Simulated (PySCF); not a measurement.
Gas-phase reaction: WO₃ + 2 FO ⇌ WO₂F₂ + O₃

Energies from PySCF, thermal terms from the rigid-rotor harmonic-oscillator model, ideal gas at 1 bar. † marks an energy on the PBE0/def2-TZVP geometry and frequencies; other levels use their own. MP2 freezes the core. Open shells (unrestricted): FO (multiplicity 2, electronic degeneracy 4); the rest are closed-shell singlets. Spin-orbit splitting is ignored; it lowers the true energy and changes the entropy of FO. B3LYP is the form with VWN-RPA correlation. W: scalar-relativistic def2 core potential, no spin-orbit coupling. WO₂F₂: computed as isolated molecules; such fragments, hydroxides, amides, oligomers or adducts are transient or little studied in the gas. MP2 isn't extrapolated to the basis-set limit; its ΔH°(298 K) is -787.4 kJ in def2-SVP and -812.6 kJ in def2-TZVPP. The harmonic model lacks anharmonicity and excited electronic states, which grow with temperature; levels with a mode under 35 cm⁻¹ are left out. Strong static correlation: O₃.

```
level               ΔE electronic, kJ  ΔH°(298 K), kJ  ΔS°(298 K), J/K  ΔG°(2500 K), kJ
------------------  -----------------  --------------  ---------------  ---------------
B3LYP/def2-TZVP†                 -707            -699             -164             -300
M06-2X/def2-TZVP†                -719            -711             -164             -313
MP2/def2-SVP†                    -795            -787             -164             -389
PBE/def2-SVP                     -755            -748             -161             -360
PBE0/def2-QZVP†                  -724            -716             -164             -317
PBE0/def2-TZVP                   -715            -707             -164             -308
LDA/def2-TZVP†                   -841            -833             -164             -435
ωB97M-V/def2-TZVP†               -728            -720             -164             -321
ωB97X-V/def2-TZVP†               -725            -717             -164             -319
```
ΔH° is lowest at LDA/def2-TZVP† and highest at B3LYP/def2-TZVP†. No reference value is set beside these.
